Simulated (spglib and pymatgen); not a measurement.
```
CELL_PARAMETERS angstrom
      6.92369     0.00000     0.00000
      0.00000     6.92369     0.00000
      0.00000     0.00000     7.07714
ATOMIC_POSITIONS crystal
  Na 0.00000 0.50000 0.41968
  Na 0.50000 0.00000 0.58032
  Na 0.50000 0.00000 0.08032
  Na 0.00000 0.50000 0.91968
  Na 0.00000 0.00000 0.00000
  Na 0.50000 0.50000 0.50000
  P  0.00000 0.00000 0.50000
  P  0.50000 0.50000 0.00000
  S  0.30981 0.34847 0.16588
  S  0.34847 0.69019 0.83412
  S  0.69019 0.65153 0.16588
  S  0.65153 0.30981 0.83412
  S  0.80981 0.15153 0.33412
  S  0.84847 0.80981 0.66588
  S  0.19019 0.84847 0.33412
  S  0.15153 0.19019 0.66588
```

**Question.** Convert this structure to an XYZ file.

**Answer.** 
```xyz
16
Lattice="6.9237 0.0000 0.0000 0.0000 6.9237 0.0000 0.0000 0.0000 7.0771" Properties=species:S:1:pos:R:3 pbc="T T T"
Na     0.0000     3.4618     2.9701
Na     3.4618     0.0000     4.1070
Na     3.4618     0.0000     0.5684
Na     0.0000     3.4618     6.5087
Na     0.0000     0.0000     0.0000
Na     3.4618     3.4618     3.5386
P      0.0000     0.0000     3.5386
P      3.4618     3.4618     0.0000
S      2.1450     2.4127     1.1740
S      2.4127     4.7787     5.9032
S      4.7787     4.5110     1.1740
S      4.5110     2.1450     5.9032
S      5.6069     1.0491     2.3646
S      5.8745     5.6069     4.7125
S      1.3168     5.8745     2.3646
S      1.0491     1.3168     4.7125
```

The structure is the DFT-relaxed one (GGA, GGA+U or r2SCAN) of Materials Project entry mp-28782. Analysis: spglib and pymatgen, 0.01 Å.
